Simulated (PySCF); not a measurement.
C₄H₇FO, SMILES O[C@H]1C[C@@H](F)C1.

Geometry: PBE0-D3(BJ)/def2-SVP. The structure was generated by enumeration; whether it is a known compound was not checked. One conformer was computed; it need not be the lowest.

Method: PBE0-D3(BJ)/def2-SVP in PySCF 2.14.0.

Harmonic, unscaled wavenumbers; measured fundamentals usually lie a few per cent lower.

Computed normal modes with their intensities:
```json
[
 {"mode": "1", "ν (cm⁻¹)": "112", "IR (km/mol)": "0.6", "Raman (Å⁴/amu)": "0.1", "depolarisation": "0.49", "moving atoms (share of kinetic energy)": "F 29 %, C 27 %, O 26 %, H 18 %"},
 {"mode": "2", "ν (cm⁻¹)": "272", "IR (km/mol)": "106.3", "Raman (Å⁴/amu)": "3.5", "depolarisation": "0.73", "moving atoms (share of kinetic energy)": "H 89 %"},
 {"mode": "3", "ν (cm⁻¹)": "332", "IR (km/mol)": "23.4", "Raman (Å⁴/amu)": "0.4", "depolarisation": "0.68", "moving atoms (share of kinetic energy)": "C 32 %, H 25 %, O 24 %, F 20 %"},
 {"mode": "4", "ν (cm⁻¹)": "436", "IR (km/mol)": "10.2", "Raman (Å⁴/amu)": "2.1", "depolarisation": "0.71", "moving atoms (share of kinetic energy)": "C 46 %, H 29 %, F 15 %, O 11 %"},
 {"mode": "5", "ν (cm⁻¹)": "439", "IR (km/mol)": "11.0", "Raman (Å⁴/amu)": "0.4", "depolarisation": "0.75", "moving atoms (share of kinetic energy)": "C 45 %, H 26 %, F 17 %, O 12 %"},
 {"mode": "6", "ν (cm⁻¹)": "480", "IR (km/mol)": "1.9", "Raman (Å⁴/amu)": "1.2", "depolarisation": "0.39", "moving atoms (share of kinetic energy)": "H 37 %, O 25 %, C 20 %, F 18 %"},
 {"mode": "7", "ν (cm⁻¹)": "579", "IR (km/mol)": "0.4", "Raman (Å⁴/amu)": "3.8", "depolarisation": "0.37", "moving atoms (share of kinetic energy)": "C 42 %, H 33 %, F 13 %, O 11 %"},
 {"mode": "8", "ν (cm⁻¹)": "800", "IR (km/mol)": "0.6", "Raman (Å⁴/amu)": "0.5", "depolarisation": "0.62", "moving atoms (share of kinetic energy)": "H 77 %, C 22 %"},
 {"mode": "9", "ν (cm⁻¹)": "823", "IR (km/mol)": "4.8", "Raman (Å⁴/amu)": "1.1", "depolarisation": "0.68", "moving atoms (share of kinetic energy)": "H 43 %, C 42 %, O 8 %"},
 {"mode": "10", "ν (cm⁻¹)": "933", "IR (km/mol)": "1.1", "Raman (Å⁴/amu)": "12.4", "depolarisation": "0.73", "moving atoms (share of kinetic energy)": "H 62 %, C 37 %"},
 {"mode": "11", "ν (cm⁻¹)": "984", "IR (km/mol)": "5.7", "Raman (Å⁴/amu)": "11.5", "depolarisation": "0.10", "moving atoms (share of kinetic energy)": "C 67 %, H 28 %"},
 {"mode": "12", "ν (cm⁻¹)": "1026", "IR (km/mol)": "10.8", "Raman (Å⁴/amu)": "1.5", "depolarisation": "0.26", "moving atoms (share of kinetic energy)": "H 64 %, C 35 %"},
 {"mode": "13", "ν (cm⁻¹)": "1083", "IR (km/mol)": "67.2", "Raman (Å⁴/amu)": "2.5", "depolarisation": "0.66", "moving atoms (share of kinetic energy)": "H 46 %, C 41 %"},
 {"mode": "14", "ν (cm⁻¹)": "1093", "IR (km/mol)": "29.7", "Raman (Å⁴/amu)": "5.3", "depolarisation": "0.66", "moving atoms (share of kinetic energy)": "C 50 %, H 40 %"},
 {"mode": "15", "ν (cm⁻¹)": "1129", "IR (km/mol)": "3.4", "Raman (Å⁴/amu)": "6.5", "depolarisation": "0.12", "moving atoms (share of kinetic energy)": "C 67 %, H 32 %"},
 {"mode": "16", "ν (cm⁻¹)": "1199", "IR (km/mol)": "2.5", "Raman (Å⁴/amu)": "0.5", "depolarisation": "0.67", "moving atoms (share of kinetic energy)": "H 63 %, C 36 %"},
 {"mode": "17", "ν (cm⁻¹)": "1214", "IR (km/mol)": "14.8", "Raman (Å⁴/amu)": "1.7", "depolarisation": "0.72", "moving atoms (share of kinetic energy)": "H 67 %, C 27 %"},
 {"mode": "18", "ν (cm⁻¹)": "1224", "IR (km/mol)": "46.2", "Raman (Å⁴/amu)": "4.1", "depolarisation": "0.36", "moving atoms (share of kinetic energy)": "C 42 %, H 36 %, F 13 %, O 9 %"},
 {"mode": "19", "ν (cm⁻¹)": "1252", "IR (km/mol)": "44.1", "Raman (Å⁴/amu)": "2.5", "depolarisation": "0.72", "moving atoms (share of kinetic energy)": "H 69 %, C 23 %"},
 {"mode": "20", "ν (cm⁻¹)": "1275", "IR (km/mol)": "78.3", "Raman (Å⁴/amu)": "5.1", "depolarisation": "0.75", "moving atoms (share of kinetic energy)": "H 60 %, C 35 %"},
 {"mode": "21", "ν (cm⁻¹)": "1286", "IR (km/mol)": "18.2", "Raman (Å⁴/amu)": "7.0", "depolarisation": "0.75", "moving atoms (share of kinetic energy)": "H 71 %, C 27 %"},
 {"mode": "22", "ν (cm⁻¹)": "1339", "IR (km/mol)": "54.0", "Raman (Å⁴/amu)": "2.3", "depolarisation": "0.73", "moving atoms (share of kinetic energy)": "H 58 %, C 39 %"},
 {"mode": "23", "ν (cm⁻¹)": "1404", "IR (km/mol)": "48.3", "Raman (Å⁴/amu)": "9.2", "depolarisation": "0.65", "moving atoms (share of kinetic energy)": "H 72 %, C 27 %"},
 {"mode": "24", "ν (cm⁻¹)": "1431", "IR (km/mol)": "11.3", "Raman (Å⁴/amu)": "8.2", "depolarisation": "0.67", "moving atoms (share of kinetic energy)": "H 85 %, C 14 %"},
 {"mode": "25", "ν (cm⁻¹)": "1436", "IR (km/mol)": "20.1", "Raman (Å⁴/amu)": "8.0", "depolarisation": "0.68", "moving atoms (share of kinetic energy)": "H 74 %, C 24 %"},
 {"mode": "26", "ν (cm⁻¹)": "1489", "IR (km/mol)": "0.8", "Raman (Å⁴/amu)": "7.6", "depolarisation": "0.71", "moving atoms (share of kinetic energy)": "H 71 %, C 28 %"},
 {"mode": "27", "ν (cm⁻¹)": "3022", "IR (km/mol)": "46.2", "Raman (Å⁴/amu)": "103.0", "depolarisation": "0.31", "moving atoms (share of kinetic energy)": "H 92 %"},
 {"mode": "28", "ν (cm⁻¹)": "3085", "IR (km/mol)": "34.0", "Raman (Å⁴/amu)": "102.7", "depolarisation": "0.32", "moving atoms (share of kinetic energy)": "H 92 %, C 8 %"},
 {"mode": "29", "ν (cm⁻¹)": "3088", "IR (km/mol)": "16.2", "Raman (Å⁴/amu)": "66.0", "depolarisation": "0.08", "moving atoms (share of kinetic energy)": "H 95 %"},
 {"mode": "30", "ν (cm⁻¹)": "3097", "IR (km/mol)": "3.5", "Raman (Å⁴/amu)": "166.6", "depolarisation": "0.09", "moving atoms (share of kinetic energy)": "H 95 %"},
 {"mode": "31", "ν (cm⁻¹)": "3166", "IR (km/mol)": "17.6", "Raman (Å⁴/amu)": "68.9", "depolarisation": "0.73", "moving atoms (share of kinetic energy)": "H 90 %, C 10 %"},
 {"mode": "32", "ν (cm⁻¹)": "3173", "IR (km/mol)": "14.0", "Raman (Å⁴/amu)": "67.6", "depolarisation": "0.65", "moving atoms (share of kinetic energy)": "H 90 %, C 10 %"},
 {"mode": "33", "ν (cm⁻¹)": "3884", "IR (km/mol)": "43.7", "Raman (Å⁴/amu)": "111.4", "depolarisation": "0.28", "moving atoms (share of kinetic energy)": "H 94 %"}
]
```
